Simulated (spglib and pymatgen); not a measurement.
```
CELL_PARAMETERS angstrom
      4.97428     0.00000     0.00000
      2.14190     4.52069     0.00000
      0.44323     0.35987     7.95799
ATOMIC_POSITIONS crystal
  Ba 0.00000 0.00000 0.00000
  Mo 0.00000 0.00000 0.50000
  P  0.36391 0.36792 0.28806
  P  0.63609 0.63208 0.71194
  O  0.75743 0.29279 0.69045
  O  0.24257 0.70721 0.30955
  O  0.69289 0.68696 0.88939
  O  0.30711 0.31304 0.11061
  O  0.22531 0.24053 0.43232
  O  0.77469 0.75947 0.56768
  O  0.71014 0.22001 0.31174
  O  0.28986 0.77999 0.68826
```

### Question
Convert this structure to an XYZ file.

### Answer

```xyz
12
Lattice="4.9743 0.0000 0.0000 2.1419 4.5207 0.0000 0.4432 0.3599 7.9580" Properties=species:S:1:pos:R:3 pbc="T T T"
Ba     0.0000     0.0000     0.0000
Mo     0.2216     0.1799     3.9790
P      2.7259     1.7669     2.2924
P      4.8335     3.1136     5.6656
O      4.7008     1.5721     5.4946
O      2.8586     3.3085     2.4634
O      5.3122     3.4256     7.0778
O      2.2472     1.4550     0.8802
O      1.8276     1.2429     3.4404
O      5.7318     3.6376     4.5176
O      4.1418     1.1068     2.4808
O      3.4176     3.7738     5.4772
```

Coordinates from mp-1542939 of the Materials Project (computed, not measured). By spglib and pymatgen, symprec 0.01 Å.
